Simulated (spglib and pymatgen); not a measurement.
**Sr3Fe2Cu2S2O5 structure problem**

Space group I4/mmm (No. 139); a = b = 3.9652 Å, c = 26.6583 Å, α = β = γ = 90.00°

```tsv
atom	site	symmetry	x	y	z
Sr	2b	4/mmm	0.0000	0.0000	0.5000
Sr	4e	4mm	0.0000	0.0000	0.3577
Fe	4e	4mm	0.0000	0.0000	0.0723
Cu	4d	-4m2	0.0000	0.5000	0.2500
S	4e	4mm	0.0000	0.0000	0.1978
O	8g	2mm.	0.0000	0.5000	0.0828
O	2a	4/mmm	0.0000	0.0000	0.0000
```

### Question
Compute the powder pattern for Cu Kα radiation (λ = 1.54184 Å).

### Answer
Simulated powder pattern, Cu Kα, λ = 1.54184 Å (kinematic, ideal powder, no thermal factors, no anomalous dispersion; the 30 strongest lines at most, above 1 %, up to 2θ = 90°):

```tsv
2θ (°)	d (Å)	I/Imax (%)	hkl
19.98	4.443	3.3	(006)
22.67	3.922	3.5	(101)
24.58	3.621	3.5	(103)
26.75	3.332	5.9	(008)
31.92	2.804	21	(110)
32.60	2.747	100	(107)
32.64	2.744	21	(112)
34.71	2.584	15	(114)
37.91	2.373	3.4	(109)
37.95	2.371	42	(116)
40.61	2.222	6.8	(0 0 12)
43.78	2.068	5.7	(1 0 11)
45.76	1.983	48	(200)
47.76	1.904	4.3	(0 0 14)
53.80	1.704	3.8	(208)
57.31	1.608	38	(217)
58.60	1.575	27	(1 1 14)
62.82	1.479	6.3	(2 0 12)
65.19	1.431	3.2	(2 1 11)
66.72	1.402	14	(220)
68.30	1.373	5.5	(2 0 14)
74.37	1.276	3.8	(2 0 16)
75.88	1.254	3.6	(310)
76.25	1.249	8.0	(307)
76.27	1.248	3.3	(312)
77.45	1.232	2.9	(314)
79.23	1.209	4.6	(1 0 21)
79.41	1.207	8.2	(316)
81.04	1.187	4.4	(2 0 18)
86.14	1.129	3.0	(2 2 14)
```

Coordinates from mp-505310 of the Materials Project (computed, not measured). By spglib and pymatgen, symprec 0.01 Å.
